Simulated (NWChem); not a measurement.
# CH7BN2O; SMILES O(C)B(N)N

```xyz
12

B      0.0256    -0.5200    -0.0001
O      0.7154     0.6782    -0.0003
C      0.0546     1.9010    -0.0003
H     -0.5825     2.0380     0.8951
H      0.8013     2.7101    -0.0013
H     -0.5842     2.0371    -0.8946
N     -1.3968    -0.5592    -0.0006
H     -1.9752     0.2666     0.0024
H     -1.9242    -1.4189     0.0013
N      0.8185    -1.6968     0.0006
H      0.4522    -2.6355    -0.0028
H      1.8259    -1.6383    -0.0023
```
Atoms are numbered in this order, from 1.

Computed with NWChem. Pople sets run with spherical d functions. Structure relaxed at the PBE0/def2-SVP level. GIAO values for the isolated, static molecule; σ is the absolute isotropic shielding, δ = σ(reference) − σ with the isolated reference molecule computed at the same levels (11B: boron trifluoride, 1H: tetramethylsilane, 15N: ammonia, 17O: water).

```json
[
 {"level": "LDA (Slater exchange, VWN5)/pcSseg-1", "δ B1 (ppm)": "9.3", "δ O2 (ppm)": "65.3", "δ H4 (rotor mean) (ppm)": "3.63", "δ N7 (ppm)": "49.2", "δ H8 (ppm)": "1.39", "δ H9 (ppm)": "1.20", "δ H12 (ppm)": "1.39"},
 {"level": "B3LYP/6-31G*", "δ B1 (ppm)": "9.1", "δ O2 (ppm)": "32.3", "δ H4 (rotor mean) (ppm)": "3.41", "δ N7 (ppm)": "29.9", "δ H8 (ppm)": "0.91", "δ H9 (ppm)": "0.64", "δ H12 (ppm)": "0.81"},
 {"level": "BHandHLYP/pcSseg-1", "δ B1 (ppm)": "11.7", "δ O2 (ppm)": "41.7", "δ H4 (rotor mean) (ppm)": "3.36", "δ N7 (ppm)": "37.9", "δ H8 (ppm)": "1.45", "δ H9 (ppm)": "1.25", "δ H12 (ppm)": "1.48"}
]
```
